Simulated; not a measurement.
CHAlFO, SMILES `O=[CH][Al-][F]` (lower singlet; O–C–Al–F torsion 115°) (charge -1, multiplicity 1). This singlet lies 0.91 eV below the relaxed triplet at the level frozen-core CCSD(T)/aug-cc-pVTZ // PBE0-D3(BJ)/def2-TZVPD.

Z-matrix (Å, degrees):
```
C
O 1 1.2210
H 1 1.1551 2 114.44
Al 1 2.1218 3 116.18 2 175.19
F 4 1.7270 1 96.31 3 70.28
```
Charge -1, spin multiplicity 1.

The restricted HF start is unstable towards unrestricted orbitals.

**Question.** Give the natural occupations of the active orbitals, the CASSCF energy and the corrected energy for frozen-core fic-MRCISD+Q@CASSCF(2e,2o)/aug-cc-pVTZ // PBE0-D3(BJ)/def2-TZVPD.

**Answer.** 
```json
{
 "natural_occupations": "1.93, 0.07",
 "CASSCF energy": "-454.8440 Ha",
 "corrected_energy": "-455.5540 Ha",
 "weight_of_the_reference": "0.877"
}
```
